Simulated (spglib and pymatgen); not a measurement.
Li₅NCl₂: a form to analyse

```
CELL_PARAMETERS angstrom
      1.80768     1.04366     9.48404
     -1.80768     1.04366     9.48404
      0.00000    -2.08733     9.48404
ATOMIC_POSITIONS crystal
  Li 0.50000 0.50000 0.50000
  Li 0.93293 0.93293 0.93293
  Li 0.06707 0.06707 0.06707
  Li 0.67438 0.67438 0.67438
  Li 0.32562 0.32562 0.32562
  N  0.00000 0.00000 0.00000
  Cl 0.21822 0.21822 0.21822
  Cl 0.78178 0.78178 0.78178
```

Problem. Give the reciprocal lattice vectors (with 2π) and the volume of the Brillouin zone.

Solution. rows in 1/Å:
```
 1.7379   1.0034   0.2208
-1.7379   1.0034   0.2208
 0.0000  -2.0068   0.2208
```

Zone volume 2.311 Å⁻³.

Problem. How many irreducible k-points remain of a Γ-centred 8×8×8 mesh, with time reversal?

Solution. 65 of 512.

Structure: Materials Project mp-29151, relaxed with DFT. Analysis: spglib and pymatgen, 0.01 Å.
